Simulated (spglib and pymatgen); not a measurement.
Simulated powder pattern, Cu Kα1, λ = 1.54056 Å (kinematic, ideal powder, no thermal factors, no anomalous dispersion; the 14 strongest lines at most, above 1 %, up to 2θ = 90°):

| 2θ (°) | I/Imax (%) |
|---|---|
| 32.06 | 26 |
| 36.17 | 38 |
| 38.44 | 100 |
| 42.01 | 38 |
| 44.03 | 3.9 |
| 52.08 | 3.6 |
| 58.24 | 10 |
| 62.48 | 6.1 |
| 65.04 | 33 |
| 66.56 | 13 |
| 70.51 | 4.3 |
| 78.16 | 15 |
| 80.50 | 6.5 |
| 81.90 | 8.9 |

**Question.** Pick the candidate that matches the pattern.
(A) FeSi2, Cmce (No. 64), a = 9.8143 Å, b = 7.6976 Å, c = 7.7500 Å, α = β = γ = 90.00°
(B) Zr2Fe, Fd-3m, origin choice 1 (No. 227), a = b = c = 12.1572 Å, α = β = γ = 90.00°
(C) ZrFe2, P6₃/mmc (No. 194), a = b = 5.0231 Å, c = 16.4264 Å, α = β = 90.00°, γ = 120.00°
(D) Zr3N4, Pnma (No. 62), a = 9.8018 Å, b = 3.2836 Å, c = 10.8241 Å, α = β = γ = 90.00°

**Answer.** B, Zr2Fe, Fd-3m, origin choice 1 (No. 227), a = b = c = 12.1572 Å, α = β = γ = 90.00°

Other candidates: FeSi2, DFT-relaxed, Materials Project mp-1714; Zr3N4, DFT-relaxed, Materials Project mp-277; ZrFe2, DFT-relaxed, Materials Project mp-1190681.

Coordinates from mp-17682 of the Materials Project (computed, not measured). By spglib and pymatgen, symprec 0.01 Å.
